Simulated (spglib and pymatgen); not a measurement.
Space group I4/mmm (No. 139); a = 8.927 Å, b = 8.927 Å, c = 5.213 Å, α = 90.00°, β = 90.00°, γ = 90.00°

| atom | site | symmetry | x | y | z |
|---|---|---|---|---|---|
| Pr | 2a | 4/mmm | 0.0000 | 0.0000 | 0.0000 |
| Mn | 8f | ..2/m | 0.2500 | 0.2500 | 0.2500 |
| Al | 8i | m2m. | 0.0000 | 0.3408 | 0.0000 |
| Al | 8j | m2m. | 0.0000 | 0.2283 | 0.5000 |

Task: Generate every atomic position in the conventional cell.

Result: 26 atoms, in fractional coordinates:

| atom | x | y | z |
|---|---|---|---|
| Pr | 0.0000 | 0.0000 | 0.0000 |
| Pr | 0.5000 | 0.5000 | 0.5000 |
| Mn | 0.2500 | 0.2500 | 0.2500 |
| Mn | 0.2500 | 0.2500 | 0.7500 |
| Mn | 0.2500 | 0.7500 | 0.2500 |
| Mn | 0.2500 | 0.7500 | 0.7500 |
| Mn | 0.7500 | 0.2500 | 0.2500 |
| Mn | 0.7500 | 0.2500 | 0.7500 |
| Mn | 0.7500 | 0.7500 | 0.2500 |
| Mn | 0.7500 | 0.7500 | 0.7500 |
| Al | 0.0000 | 0.3408 | 0.0000 |
| Al | 0.0000 | 0.6592 | 0.0000 |
| Al | 0.1592 | 0.5000 | 0.5000 |
| Al | 0.3408 | 0.0000 | 0.0000 |
| Al | 0.5000 | 0.1592 | 0.5000 |
| Al | 0.5000 | 0.8408 | 0.5000 |
| Al | 0.6592 | 0.0000 | 0.0000 |
| Al | 0.8408 | 0.5000 | 0.5000 |
| Al | 0.0000 | 0.2283 | 0.5000 |
| Al | 0.0000 | 0.7717 | 0.5000 |
| Al | 0.2283 | 0.0000 | 0.5000 |
| Al | 0.2717 | 0.5000 | 0.0000 |
| Al | 0.5000 | 0.2717 | 0.0000 |
| Al | 0.5000 | 0.7283 | 0.0000 |
| Al | 0.7283 | 0.5000 | 0.0000 |
| Al | 0.7717 | 0.0000 | 0.5000 |

The structure is the DFT-relaxed one (GGA, GGA+U or r2SCAN) of Materials Project entry mp-1104994. By spglib and pymatgen, symprec 0.01 Å.
